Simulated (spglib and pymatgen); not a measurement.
Sc$_{3}$As$_{2}$ structure problem

Given:

```yaml
crystal:
  lattice:
    - [10.36412, 0.00000, 0.00000]
    - [0.00000, 10.36412, 0.00000]
    - [0.00000, 0.00000, 3.86898]
  atoms:
    - { symbol: Sc, position: [0.13503, 0.80693, 0.50000] }
    - { symbol: Sc, position: [0.86497, 0.19307, 0.50000] }
    - { symbol: Sc, position: [0.19307, 0.13503, 0.50000] }
    - { symbol: Sc, position: [0.80693, 0.86497, 0.50000] }
    - { symbol: Sc, position: [0.39528, 0.71734, 0.00000] }
    - { symbol: Sc, position: [0.60472, 0.28266, 0.00000] }
    - { symbol: Sc, position: [0.28266, 0.39528, 0.00000] }
    - { symbol: Sc, position: [0.71734, 0.60472, 0.00000] }
    - { symbol: Sc, position: [0.00000, 0.50000, 0.50000] }
    - { symbol: Sc, position: [0.50000, 0.00000, 0.50000] }
    - { symbol: Sc, position: [0.50000, 0.50000, 0.50000] }
    - { symbol: Sc, position: [0.00000, 0.00000, 0.00000] }
    - { symbol: As, position: [0.25374, 0.58078, 0.50000] }
    - { symbol: As, position: [0.74626, 0.41922, 0.50000] }
    - { symbol: As, position: [0.41922, 0.25374, 0.50000] }
    - { symbol: As, position: [0.58078, 0.74626, 0.50000] }
    - { symbol: As, position: [0.27638, 0.95012, 0.00000] }
    - { symbol: As, position: [0.72362, 0.04988, 0.00000] }
    - { symbol: As, position: [0.04988, 0.27638, 0.00000] }
    - { symbol: As, position: [0.95012, 0.72362, 0.00000] }
```

Question: What is the symmetry of this crystal? Give space group, standard cell and sites.

Answer: Tetragonal, point group 4/m, Pearson symbol tP20; the primitive cell holds 20 atoms. Sites, in one of the equivalent choices of origin:

Space group P4/m (No. 83); a = b = 10.3641 Å, c = 3.8690 Å, α = β = γ = 90.00°

```json
[
 {"atom": "Sc", "site": "4k", "symmetry": "m..", "x": "0.1931", "y": "0.1350", "z": "0.5000"},
 {"atom": "Sc", "site": "4j", "symmetry": "m..", "x": "0.2827", "y": "0.3953", "z": "0.0000"},
 {"atom": "Sc", "site": "2f", "symmetry": "2/m..", "x": "0.0000", "y": "0.5000", "z": "0.5000"},
 {"atom": "Sc", "site": "1d", "symmetry": "4/m..", "x": "0.5000", "y": "0.5000", "z": "0.5000"},
 {"atom": "Sc", "site": "1a", "symmetry": "4/m..", "x": "0.0000", "y": "0.0000", "z": "0.0000"},
 {"atom": "As", "site": "4k", "symmetry": "m..", "x": "0.4192", "y": "0.2537", "z": "0.5000"},
 {"atom": "As", "site": "4j", "symmetry": "m..", "x": "0.0499", "y": "0.2764", "z": "0.0000"}
]
```

Structure: Materials Project mp-1105852, relaxed with DFT. Analysis: spglib and pymatgen, 0.01 Å.
